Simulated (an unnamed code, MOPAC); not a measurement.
Molecule: BNH, net charge 1, singlet state. SMILES: B#[NH+]

Atoms: B1, N2, H3. Bonds: B1-N2, N2-H3.

Bond lengths (Å) and angles (degrees) optimised at PM7 with MOPAC; HF/STO-3G with the unnamed code; HF/6-31G* with the unnamed code; PBE/6-31G* with the unnamed code; B3LYP/6-31G* with the unnamed code; MP2/6-31G* with the unnamed code, each started from the B3LYP-D3(BJ)/def2-TZVP structure (unnamed code) of the last column. A row stands for all coordinates that are equal there. 6-31G* holds six Cartesian d functions. No wavenumbers were computed at HF/STO-3G, PBE/6-31G*, MP2/6-31G*, so these may be saddle points.

```csv
coordinate,PM7,HF/STO-3G,HF/6-31G*,PBE/6-31G*,B3LYP/6-31G*,MP2/6-31G*,B3LYP-D3(BJ)/def2-TZVP
B1-N2,1.131,1.192,1.185,1.220,1.208,1.226,1.199
N2-H3,0.992,1.035,0.997,1.021,1.013,1.016,1.010
B1-N2-H3,180.0,180.0,180.0,180.0,180.0,180.0,180.0
```

Mean signed difference of all 2 bond lengths from B3LYP-D3(BJ)/def2-TZVP: PM7 -0.043 Å, HF/STO-3G 0.008 Å, HF/6-31G* -0.014 Å, PBE/6-31G* 0.015 Å, B3LYP/6-31G* 0.006 Å, MP2/6-31G* 0.016 Å.
